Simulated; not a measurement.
Input (PBE/def2-SVP):

Input for the program:
```yaml
crystal:
  periodic: [false, false, false]
  atoms:
    - {symbol: Gd, position_ang: [0.00000000, 0.00000000, 0.00000000]}
basis:
  gaussian:
    orbitals: def2-SVP
hamiltonian:
  xc: {name: PBE}
magnetization: {spin_polarized: true, initial_magnetization: 8}
scf: {lower_state_search: full}
```

Output:

```
Functional definition: PBE
basis functions trapped inside cores are left out: 1
integrals: 0.02 GiB planned
694 factors; their error is unknown
mean field: 0.27 GiB planned
mean field evaluation 1: about -20829.1384 eV, gradient 2.6e1 eV
mean field evaluation 2: about -20811.6127 eV, gradient 1.1e2 eV
mean field evaluation 4: about -20829.8031 eV, gradient 1.9e1 eV
mean field evaluation 8: about -20822.9008 eV, gradient 6.2e1 eV
mean field evaluation 16: about -20830.3575 eV, gradient 2.4e0 eV
mean field evaluation 32: about -20829.1384 eV, gradient 2.6e1 eV
mean field evaluation 64: about -20829.0164 eV, gradient 8.3e-2 eV
mean field evaluation 96: about -20827.9411 eV, gradient 1.3e1 eV
mean field evaluation 128: about -20830.4154 eV, gradient 1.9e-2 eV
mean field evaluation 160: about -20830.4174 eV, gradient 7.4e-7 eV
mean field evaluation 192: about -20830.4172 eV, gradient 4.2e-2 eV
mean field evaluation 224: about -20829.6617 eV, gradient 2.0e1 eV
mean field evaluation 256: about -20830.3534 eV, gradient 1.1e0 eV
mean field evaluation 288: about -20828.3161 eV, gradient 5.0e-1 eV
mean field -20830.41738058 eV, -765.5037193721 hartree, gradient 6.0e-6 eV, S^2 20.025942; 12 other end points of the search recorded, 0 dependent functions left out
reference -20830.41740902 eV, -765.5037204173 hartree; 22, 14 occupied and 55, 63 virtual orbitals, 694 factors
Total energy: -20830.41740902 eV, -765.5037204173 hartree
```
